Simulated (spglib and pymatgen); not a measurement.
Space group P4/mcc (No. 124); a = 6.231 Å, b = 6.231 Å, c = 5.079 Å, α = 90.00°, β = 90.00°, γ = 90.00°

```
atom  site  symmetry       x       y       z
----  ----  --------  ------  ------  ------
Nb      8m       m..  0.3437  0.1596  0.0000
Si      2c       422  0.5000  0.5000  0.2500
Cu      2a       422  0.0000  0.0000  0.2500
```

The cell is strained by -3 % along [110]; perpendicular directions and fractional coordinates are kept.

Task: Give the symmetry of the changed crystal and its independent sites.

Result: Orthorhombic, point group mmm (order 8, from 16), Pearson symbol oS24. Geometry alone; nothing is said of energy. Sites in one of the equivalent settings:

Space group Cccm (No. 66); a = 8.548 Å, b = 8.812 Å, c = 5.079 Å, α = 90.00°, β = 90.00°, γ = 90.00°

```csv
atom,site,symmetry,x,y,z
Nb,8l,..m,0.0920,0.7484,0.0000
Nb,8l,..m,0.2517,0.0920,0.0000
Si,4b,222,0.0000,0.5000,0.2500
Cu,4a,222,0.0000,0.0000,0.2500
```

Coordinates from mp-1103166 of the Materials Project (computed, not measured). Analysis: spglib and pymatgen, 0.01 Å.
